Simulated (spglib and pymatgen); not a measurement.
```yaml
crystal:
  lattice:
    - [4.88159, 0.00000, 0.00000]
    - [-2.44080, 4.22758, 0.00000]
    - [0.00000, 0.00000, 3.49191]
  atoms:
    - { symbol: Y, position: [0.00000, 0.00000, 0.00000] }
    - { symbol: Hg, position: [0.33333, 0.66667, 0.50000] }
    - { symbol: Hg, position: [0.66667, 0.33333, 0.50000] }
```

Task: Compute the reciprocal basis b1, b2, b3 (a_i·b_j = 2π δ_ij).

Result: rows in 1/Å:
```
1.2871  0.7431  0.0000
0.0000  1.4862  0.0000
0.0000  0.0000  1.7994
```

Zone volume 3.442 Å⁻³.

Task: How many irreducible k-points remain of a Γ-centred 12×12×10 mesh, with time reversal?

Result: 114 of 1440.

Structure: Materials Project mp-30725, relaxed with DFT. Worked out with spglib and pymatgen to 0.01 Å.
